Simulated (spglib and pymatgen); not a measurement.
```cif
data_Se12Sn4Tl16
_chemical_formula_sum 'Tl16 Sn4 Se12'
_space_group_name_H-M_alt 'I4/mcm'
_space_group_IT_number 140
_space_group_name_Hall '-I 4 2c'
_cell_length_a 8.51384
_cell_length_b 8.51384
_cell_length_c 12.90267
_cell_angle_alpha 90.000
_cell_angle_beta 90.000
_cell_angle_gamma 90.000
loop_
_atom_site_label
_atom_site_type_symbol
_atom_site_symmetry_multiplicity
_atom_site_Wyckoff_symbol
_atom_site_fract_x
_atom_site_fract_y
_atom_site_fract_z
_atom_site_occupancy
Tl1 Tl 16 l 0.14953 0.35047 0.15551 1
Sn1 Sn 4 c 0.00000 0.00000 0.00000 1
Se1 Se 4 a 0.00000 0.00000 0.25000 1
Se2 Se 8 h 0.33499 0.16501 0.00000 1
```

What layers does a cut along (001) meet, and what is the surface unit cell?

Surface mesh 8.514 Å × 8.514 Å, angle 90.0°, area 72.49 Å². The stacking repeats (up to a lateral shift) every 6.451 Å. Layers (atoms within 0.1 Å grouped), per mesh:

```json
[
 {"layer": "1", "height (Å)": "0.00", "atoms": "Tl4", "gap to next (Å)": "1.22"},
 {"layer": "2", "height (Å)": "1.22", "atoms": "Se2", "gap to next (Å)": "1.22"},
 {"layer": "3", "height (Å)": "2.44", "atoms": "Tl4", "gap to next (Å)": "2.01"},
 {"layer": "4", "height (Å)": "4.44", "atoms": "Se4 Sn2", "gap to next (Å)": "2.01"}
]
```

The structure is the DFT-relaxed one (GGA, GGA+U or r2SCAN) of Materials Project entry mp-1105814. Worked out with spglib and pymatgen to 0.01 Å.
